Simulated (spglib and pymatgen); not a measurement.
**Sm(GePt)2 in P4/nmm**

Space group P4/nmm, origin choice 1 (No. 129); a = b = 4.340 Å, c = 9.952 Å, α = β = γ = 90.00°

```
atom  site  symmetry       x       y       z
----  ----  --------  ------  ------  ------
Sm      2c       4mm  0.0000  0.5000  0.2531
Ge      2b      -4m2  0.5000  0.5000  0.5000
Ge      2c       4mm  0.5000  0.0000  0.1305
Pt      2a      -4m2  0.0000  0.0000  0.0000
Pt      2c       4mm  0.5000  0.0000  0.3760
```

Do the factor-group analysis of the Γ-point phonons.

Point group 4/mmm, 10 atoms in the primitive cell, 30 modes. Γ = 3A1g + 2B1g + 5Eg + 5A2u + 5Eu. Acoustic: A2u + Eu. IR active: 4A2u + 4Eu. Raman active: 3A1g + 2B1g + 5Eg. Silent: none. (Labels as in phonopy's character tables, standard setting.)

Coordinates from mp-1092291 of the Materials Project (computed, not measured). Worked out with spglib and pymatgen to 0.01 Å.
